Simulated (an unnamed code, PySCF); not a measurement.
Molecule: Li3 (charge 0, doublet). SMILES: [Li][Li][Li]
Geometry from a B3LYP-D3(BJ)/def2-TZVP (unnamed code) optimisation:
```
Li
Li 1 2.7852
Li 1 2.7852 2 75.11
```
Charge 0, spin multiplicity 2.

Wanted: atomisation energy, in kcal/mol. Set-up: six Cartesian d functions in 6-31G* and its kin unless marked 5d; non-relativistic; dispersion terms only where a functional's name holds one; UHF or UKS for open shells; LANL2DZ all-electron up to Ne; spin-orbit terms left out; atomisation electronic, to ground-state atoms; 6-311+G** with 5d. First-principles rows: single points at B3LYP-D3(BJ) geometries (unnamed code). A UHF reference is markedly spin-contaminated in at least one set, which strains HF and MP2.

```
level               program  atomisation energy (kcal/mol)
------------------  -------  -----------------------------
HF/LANL2DZ          unnamed                           11.9
PBE/3-21G           unnamed                           36.4
B3LYP/6-311+G**     unnamed                           33.0
PBE0/6-311+G**      unnamed                           34.3
M06-2X/6-31G* (5d)    PySCF                           36.1
B3PW91/6-31G* (5d)    PySCF                           30.9
B3LYP/def2-TZVPD    unnamed                           31.3
```

No value to compare with is used here. The 6 habitual levels span 11.9 (HF/LANL2DZ) to 36.4 kcal/mol (PBE/3-21G); B3LYP/def2-TZVPD gives 31.3.

The levels are drawn from those run, B3LYP/6-31G* more often than the rest, none by its result; left out are runs that failed, that the program found above a lower state of the same kind, or whose <S^2> lies over 0.5 above the pure value.
